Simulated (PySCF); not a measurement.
Gas-phase reaction: H₃SiCCH + 3 C₃H₄ (cyclic) → CH₃SiH₃ + 5 C₂H₂ (acetylene)

Computed with PySCF and rigid-rotor harmonic-oscillator thermochemistry at 1 bar. † marks an energy on the PBE0/def2-TZVP geometry and frequencies; other levels use their own. MP2 and CCSD(T) freeze the core. 6-31G* has spherical d functions here. All species are closed-shell singlets. B3LYP is the form with VWN-RPA correlation. MP2 isn't extrapolated to the basis-set limit. CCSD(T) isn't extrapolated to the basis-set limit.

| level | ΔH°(298 K), kJ |
|---|---|
| B3LYP/6-31G* | 124 |
| BLYP/def2-TZVP† | [?] |
| CCSD(T)/def2-SVP† | [?] |
| CCSD(T)/def2-TZVPP† | 31 |
| M06-2X/def2-TZVP† | 95 |
| MP2/def2-TZVPP† | 42 |
| PBE/def2-TZVP† | [?] |
| PBE0/def2-TZVP | 150 |
| LDA/def2-TZVP† | 241 |
| ωB97M-V/def2-TZVP† | 73 |
| ωB97X-V/def2-TZVP† | [?] |

Problem. Fill in the missing entries.

Solution. 
- BLYP/def2-TZVP†, ΔH°(298 K), kJ: -1
- CCSD(T)/def2-SVP†, ΔH°(298 K), kJ: 78
- PBE/def2-TZVP†, ΔH°(298 K), kJ: 130
- ωB97X-V/def2-TZVP†, ΔH°(298 K), kJ: 117
